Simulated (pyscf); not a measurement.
`[F][B]([F])[F]` + `[CH3][Zn][CH3]` → `[CH3][B]([F])[F]` + `[CH3][Zn][F]` (four-centre exchange; singlet surface; B–F, C–Zn broken, B–C, F–Zn formed). Structures and frequencies: ωB97X-D3(BJ)/def2-SVP in PySCF. Energies in eV from the separated reactants.

| level | barrier | reaction energy |
|---|---|---|
| ωB97X-D3(BJ)/def2-TZVP | 0.91 | +0.16 |
| B3LYP-D3(BJ)/def2-TZVP | 1.00 | +0.18 |
| PBE0-D3(BJ)/def2-TZVP | 0.84 | +0.21 |
| M06-2X/def2-TZVP | 0.80 | +0.25 |
| ωB97M-D3(BJ)/def2-TZVP | 0.95 | +0.21 |
| HF/def2-TZVP | 1.40 | +0.17 |

The functionals in the table span 0.20 eV in this barrier, from M06-2X to B3LYP-D3(BJ). On the product side the descent ends in an adduct with a B–F contact, 0.28 eV under the separated species and 1.03 eV under the saddle at ωB97X-D3(BJ)/def2-TZVP. What is counted as broken (B–F) persists as a longer contact in the product adduct; parting that adduct is a step of its own. One saddle was located; it need not be the lowest between these sides. Elements up to Kr have no core potential and no relativistic terms here.
